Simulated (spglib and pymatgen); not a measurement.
Data:

```xyz
8
Lattice="3.3499 0.0000 0.0000 0.0000 6.1922 0.0000 0.0000 0.0000 5.5983" Properties=species:S:1:pos:R:3 pbc="T T T"
V      0.0000     2.7898     2.8177
V      0.0000     3.4024     0.0185
Fe     1.6749     0.3867     2.7604
Fe     1.6749     5.8055     5.5596
As     1.6749     4.2564     1.7181
As     1.6749     1.9358     4.5172
As     0.0000     5.1781     3.9005
As     0.0000     1.0141     1.1013
```

Problem. Find the space group, the conventional cell and the occupied Wyckoff positions.

Solution. Orthorhombic, point group mm2, Pearson symbol oP8; the primitive cell holds 8 atoms. Sites, in one of the equivalent choices of origin:

Space group Pmc2₁ (No. 26); a = 3.350 Å, b = 6.192 Å, c = 5.598 Å, α = β = γ = 90.00°

| atom | site | symmetry | x | y | z |
|---|---|---|---|---|---|
| V | 2a | m.. | 0.0000 | 0.5495 | 0.0033 |
| Fe | 2b | m.. | 0.5000 | 0.0624 | 0.4931 |
| As | 2b | m.. | 0.5000 | 0.6874 | 0.3069 |
| As | 2a | m.. | 0.0000 | 0.1638 | 0.1967 |

Coordinates from mp-1216338 of the Materials Project (computed, not measured). Worked out with spglib and pymatgen to 0.01 Å.
